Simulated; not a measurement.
**Si2Ni: one structure**

The cell below is in an arbitrary setting: basis, origin, orientation and order of atoms are not standard.

```xyz
3
Lattice="-5.9653 -4.0141 -8.0725 -0.3760 -3.2079 -2.7260 -3.9373 -0.4326 -1.4743" Properties=species:S:1:pos:R:3 pbc="T T T"
Ni    -5.1924    -5.6943    -8.1558
Si    -7.6975    -4.9181    -8.2355
Si    -6.2486    -3.6952    -6.8246
```

Problem. What is the symmetry of this crystal? Give space group, standard cell and sites.

Solution. Tetragonal, point group 4/mmm, Pearson symbol tI6; the primitive cell holds 3 atoms. Sites, in one of the equivalent choices of origin:

Space group I4/mmm (No. 139); a = 3.3130 Å, b = 3.3130 Å, c = 7.0356 Å, α = 90.00°, β = 90.00°, γ = 90.00°

| atom | site | symmetry | x | y | z |
|---|---|---|---|---|---|
| Ni | 2a | 4/mmm | 0.0000 | 0.0000 | 0.0000 |
| Si | 4e | 4mm | 0.0000 | 0.0000 | 0.3320 |

Cell and atoms are relaxed ones (PBE, not spin-polarised, no dispersion term). This is a model phase: the elements were set into a structure type, and it need not exist. Worked out with spglib and pymatgen to 0.01 Å.
